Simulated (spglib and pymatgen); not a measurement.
Film: DySiNi4, Cmmm (No. 65), a = 5.0100 Å, b = 8.0930 Å, c = 3.9113 Å, α = β = γ = 90.00°.

Substrate: MgO, Fm-3m (No. 225), a = b = c = 4.1940 Å, α = β = γ = 90.00°; face (001).

Q: Find a small coincidence cell for low-index faces of DySiNi4 on MgO (001), and its misfit.

A: One answer among several that fit: lattice matching after Zur and McGill, cells up to 250 Å², about 3 % in length and 1 % in angle, strain as put on the film; geometry alone, chemistry at the interface ignored.

```csv
film face,film meshes,substrate meshes,area (Å²),side 1 (Å),side 2 (Å),angle (°),strain 1 (%),strain 2 (%)
(100),none,–,–,–,–,–,–,–
(010),9,20,175.9,11.86,14.83,90.0,+1.1,-1.3
(001),8,18,158.3,9.38,17.29,77.5,-1.5,-0.9
(110),8,17,149.5,9.38,15.97,86.6,+2.4,-1.9
```

MgO: The structure is the DFT-relaxed one (GGA, GGA+U or r2SCAN) of Materials Project entry mp-1265.

Structure: Materials Project mp-1077126, relaxed with DFT. By spglib and pymatgen, symprec 0.01 Å.
